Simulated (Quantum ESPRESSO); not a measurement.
```xyz
10
Lattice="0.0000 5.2532 5.0972 5.2532 0.0000 5.0972 5.2532 5.2532 0.0000" Properties=species:S:1:pos:R:3 pbc="T T T"
K      7.8799     7.8799     7.6458
K      2.6266     2.6266     2.5486
Li     5.2532     5.2532     5.0972
Y      0.0000     0.0000     0.0000
Cl     2.6309     5.2532     5.0972
Cl     7.8756     5.2532     5.0972
Cl     5.2532     2.6309     5.0972
Cl     5.2532     7.8756     5.0972
Cl     5.2532     5.2532     2.6130
Cl     5.2532     5.2532     7.5815
```
The cell was made here from a computed Materials Project entry: strained by -2 % along the cube axis and by +1 % across it, atoms relaxed (PBE without dispersion, pw.x of a modified build of Quantum ESPRESSO, symmetry kept). The parent is K2LiYCl6 in Fm-3m; whether this form has been observed was not checked. Stability against distortions was not tested. The run has no spin polarisation.

A lattice sum over point charges, one formal value an element (K +1, Li +1, Y +3, Cl -1), with no Sternheimer factor, costs far less than a self-consistent run. Taken along the main axis of each site's self-consistent tensor, it gives:

```csv
site,"V along that axis, point charges (a.u.)"
Y (atom 4),-0.001
"Cl1 (atoms 5, 6, 7, 8)",0.043
"Cl2 (atoms 9, 10)",0.048
```

**Question.** How do the values of PBE PAW (JTH datasets; density from pw.x of Quantum ESPRESSO, gradients reconstructed from it by a script) compare?

**Answer.** 
```
site  Vzz, PAW (a.u.)  PAW over point charges
----  ---------------  ----------------------
Y              -0.053                       –
Cl1             0.407                     9.6
Cl2             0.431                     9.1
```
  Cores are frozen. Against all-electron runs on small test molecules, this scheme's |Vzz| missed by −3 to −9 % on Cl. Y had no test against all-electron runs.
